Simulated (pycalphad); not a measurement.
## Effect of Al content in Mg-Al-Cu

All values are pycalphad results on the COST 507 light-alloy database (1999) (1 atm), not direct measurements. The data set is of 1999 and partly superseded. Amounts are mole fractions of atoms. Diffusion is slow at the low end, where real alloys seldom reach equilibrium.

```csv
alloy,liquidus (K),first solid,solidus (K),phases at 375 K
Mg-7.64Al-0.54Cu (at.%),?,hcp,?,?
Mg-15.27Al-0.54Cu (at.%),830,hcp,698,"hcp 0.66, ALMG_GAMMA 0.29, TAU 0.05"
Mg-22.91Al-0.54Cu (at.%),776,hcp,698,"ALMG_GAMMA 0.48, hcp 0.47, TAU 0.05"
```

Question: Fill in the missing entries.

Answer: 
- Mg-7.64Al-0.54Cu (at.%), liquidus (K): 876
- Mg-7.64Al-0.54Cu (at.%), solidus (K): 732
- Mg-7.64Al-0.54Cu (at.%), phases at 375 K: hcp 0.85, ALMG_GAMMA 0.10, TAU 0.05

Database names, with the compositions (at.%) that they take in these runs: TAU: Al 48-50 Mg 40-43 Cu 9; ALMG_GAMMA: Mg 59 Al 40.
